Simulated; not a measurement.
Process, species as SMILES: FC(F)F [fluoroform] + 2 C (CH4) → 3 CF (CH3F)
Structures are relaxed separately at B3LYP-D3(BJ)/def2-TZVP.

Wanted: bond separation energy (electronic energy difference), in kJ/mol. Cores are frozen in the correlated levels unless marked. No spin-orbit coupling. Non-relativistic. CBS(X,Y): correlation extrapolated as X^-3; Hartree-Fock from the larger set.

CCSD(T)/CBS(cc-pVTZ,cc-pVQZ) gives 133.1 kJ/mol.

**Question.** Another calculation gave 117.7 kJ/mol. Which level was it?
A) B3LYP/def2-TZVPD
B) SVWN5/def2-TZVPD
C) PBE0/def2-TZVPD

**Answer.** A, B3LYP/def2-TZVPD. The others give 151.2 (SVWN5), 131.0 (PBE0) kJ/mol.
